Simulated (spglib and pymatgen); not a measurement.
InGaAs₂ structure problem

InGaAs₂: tetragonal, a = 4.2250 Å, b = 4.2250 Å, c = 5.9622 Å, α = 90.00°, β = 90.00°, γ = 90.00°.

Question: Compute d for (-2 1 1) and (-1 3 1) and their interplanar angle.

Answer: d(-2 1 1) = 1.801 Å, d(-1 3 1) = 1.304 Å, angle between normals 43.6°; both lie in the zone [-2 1 -5].

Question: Compute d for (1 3 -2) and (2 1 -2) and their interplanar angle.

Answer: d(1 3 -2) = 1.219 Å, d(2 1 -2) = 1.596 Å, angle between normals 40.2°; both lie in the zone [-4 -2 -5].

Question: Give the spacings of the planes (223) and (0 2 -1) and the angle between them.

Answer: d(223) = 1.194 Å, d(0 2 -1) = 1.991 Å, angle between normals 70.6°; both lie in the zone [-4 1 2].

Structure: Materials Project mp-1223781, relaxed with DFT. Analysis: spglib and pymatgen, 0.01 Å.
